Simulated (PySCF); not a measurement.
Gas-phase reaction: Sb4 → 4 Sb

Method: PySCF energies (xtb for GFN2) plus ideal-gas RRHO corrections (1 bar). † marks an energy on the PBE0/def2-TZVP geometry and frequencies; other levels use their own. Open shells (unrestricted): Sb (multiplicity 4); the rest are closed-shell singlets. GFN2 has no spin-polarisation term. Sb: scalar-relativistic def2 core potential, no spin-orbit coupling. The harmonic model lacks anharmonicity and excited electronic states, which grow with temperature; levels with a mode under 35 cm⁻¹ are left out.

ΔH° and ΔS° at 298 K: BLYP/def2-TZVP† 860 kJ, 362 J/K; GFN2-xTB 873 kJ, 358 J/K; HF/def2-TZVP† 184 kJ, 362 J/K; PBE0/def2-TZVP 847 kJ, 362 J/K; r2SCAN/def2-TZVP† 845 kJ, 362 J/K; LDA/def2-TZVP† 1161 kJ, 362 J/K.

### Question
With the heat capacities included, give log10 K (1 bar) at 800, 1000, 1400, 1800, 2500 K from BLYP/def2-TZVP†, GFN2-xTB, HF/def2-TZVP†, PBE0/def2-TZVP, r2SCAN/def2-TZVP†, LDA/def2-TZVP†.

### Answer
| T (K) | BLYP/def2-TZVP† | GFN2-xTB | HF/def2-TZVP† | PBE0/def2-TZVP | r2SCAN/def2-TZVP† | LDA/def2-TZVP† |
|---|---|---|---|---|---|---|
| 800 | -37.2 | -38.3 | 6.9 | -36.4 | -36.2 | -56.9 |
| 1000 | -26.0 | -26.9 | 9.4 | -25.3 | -25.2 | -41.7 |
| 1400 | -13.1 | -13.8 | 12.1 | -12.6 | -12.5 | -24.4 |
| 1800 | -6.0 | -6.6 | 13.6 | -5.6 | -5.5 | -14.7 |
| 2500 | 1.0 | 0.5 | 15.1 | 1.3 | 1.3 | -5.3 |
